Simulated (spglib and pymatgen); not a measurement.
Zr4Ni3As8 in P-4m2

Space group P-4m2 (No. 115); a = 3.806 Å, b = 3.806 Å, c = 17.650 Å, α = 90.00°, β = 90.00°, γ = 90.00°

```json
[
 {"atom": "Zr", "site": "2g", "symmetry": "2mm.", "x": "0.5000", "y": "0.0000", "z": "0.1231"},
 {"atom": "Zr", "site": "2g", "symmetry": "2mm.", "x": "0.0000", "y": "0.5000", "z": "0.3663"},
 {"atom": "Ni", "site": "1c", "symmetry": "-4m2", "x": "0.5000", "y": "0.5000", "z": "0.5000"},
 {"atom": "Ni", "site": "1a", "symmetry": "-4m2", "x": "0.0000", "y": "0.0000", "z": "0.0000"},
 {"atom": "Ni", "site": "1d", "symmetry": "-4m2", "x": "0.0000", "y": "0.0000", "z": "0.5000"},
 {"atom": "As", "site": "2g", "symmetry": "2mm.", "x": "0.0000", "y": "0.5000", "z": "0.0702"},
 {"atom": "As", "site": "2g", "symmetry": "2mm.", "x": "0.5000", "y": "0.0000", "z": "0.4197"},
 {"atom": "As", "site": "2f", "symmetry": "2mm.", "x": "0.5000", "y": "0.5000", "z": "0.2446"},
 {"atom": "As", "site": "2e", "symmetry": "2mm.", "x": "0.0000", "y": "0.0000", "z": "0.2446"}
]
```

Problem. Expand the sites to the full conventional cell.

Solution. 15 atoms, in fractional coordinates:

| atom | x | y | z |
|---|---|---|---|
| Zr | 0.0000 | 0.5000 | 0.8769 |
| Zr | 0.5000 | 0.0000 | 0.1231 |
| Zr | 0.0000 | 0.5000 | 0.3663 |
| Zr | 0.5000 | 0.0000 | 0.6337 |
| Ni | 0.5000 | 0.5000 | 0.5000 |
| Ni | 0.0000 | 0.0000 | 0.0000 |
| Ni | 0.0000 | 0.0000 | 0.5000 |
| As | 0.0000 | 0.5000 | 0.0702 |
| As | 0.5000 | 0.0000 | 0.9298 |
| As | 0.0000 | 0.5000 | 0.5803 |
| As | 0.5000 | 0.0000 | 0.4197 |
| As | 0.5000 | 0.5000 | 0.2446 |
| As | 0.5000 | 0.5000 | 0.7554 |
| As | 0.0000 | 0.0000 | 0.2446 |
| As | 0.0000 | 0.0000 | 0.7554 |

The structure is the DFT-relaxed one (GGA, GGA+U or r2SCAN) of Materials Project entry mp-1215378. By spglib and pymatgen, symprec 0.01 Å.
